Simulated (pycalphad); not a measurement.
CALPHAD calculation (pycalphad, COST 507 light-alloy database (1999)), 1 atm. No gas phase is included, though pure Al would boil below 2950 K. These are 1990s assessments: newer ones move some temperatures and phases. Amounts are mole fractions of atoms.

**Question.** Give the equilibrium state of W-6.322Al (wt.%) at 1450 K.

**Answer.** 
```
T = 1450.00 K, P = 101325 Pa, N = 1 mol of atoms
G = -79504 J/mol, H = 28321 J/mol, S = 74.36 J/(mol K)  (SER reference)
chemical potentials (J/mol): W -77736, Al -83350
phase             fraction       x(W)      x(Al)
BCC_A2              0.7330     0.8617     0.1383
AL4W                0.2670     0.2000     0.8000
```

**Question.** Give the equilibrium state of W-6.322Al (wt.%) at 2950 K.

**Answer.** 
```
T = 2950.00 K, P = 101325 Pa, N = 1 mol of atoms
G = -215243 J/mol, H = 87197 J/mol, S = 102.52 J/(mol K)  (SER reference)
chemical potentials (J/mol): W -207569, Al -231930
phase             fraction       x(W)      x(Al)
BCC_A2              0.5044     0.9522     0.0478
LIQUID              0.4956     0.4131     0.5869
```

Database names, with the compositions (at.%) that they take in these runs: AL4W: Al 80 W 20. BCC_A2 is bcc.
